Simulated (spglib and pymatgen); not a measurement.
Space group Pnnm (No. 58); a = 4.615 Å, b = 7.179 Å, c = 2.765 Å, α = β = γ = 90.00°

```json
[
 {"atom": "Mg", "site": "2a", "symmetry": "..2/m", "x": "0.0000", "y": "0.0000", "z": "0.0000"},
 {"atom": "B", "site": "4g", "symmetry": "..m", "x": "0.6165", "y": "0.2296", "z": "0.0000"},
 {"atom": "C", "site": "4g", "symmetry": "..m", "x": "0.2855", "y": "0.2797", "z": "0.0000"}
]
```

All B atoms are moved by 0.15 Å along [111], the rest is kept.

Problem. Which space group has the crystal after this change?

Solution. Triclinic, point group 1 (order 1, from 8), Pearson symbol aP10. Sites in one of the equivalent settings:

Space group P1 (No. 1); a = 2.765 Å, b = 4.615 Å, c = 7.179 Å, α = 90.00°, β = 90.00°, γ = 90.00°

```tsv
atom	site	symmetry	x	y	z
Mg	1a	1	0.5000	0.5000	0.5000
Mg	1a	1	0.0000	0.0000	0.0000
B	1a	1	0.5167	0.9002	0.7464
B	1a	1	0.5167	0.1333	0.2871
B	1a	1	0.0167	0.4002	0.7871
B	1a	1	0.0167	0.6333	0.2464
C	1a	1	0.5000	0.7855	0.2203
C	1a	1	0.5000	0.2145	0.7797
C	1a	1	0.0000	0.2855	0.2797
C	1a	1	0.0000	0.7145	0.7203
```

Coordinates from mp-1079629 of the Materials Project (computed, not measured). Analysis: spglib and pymatgen, 0.01 Å.
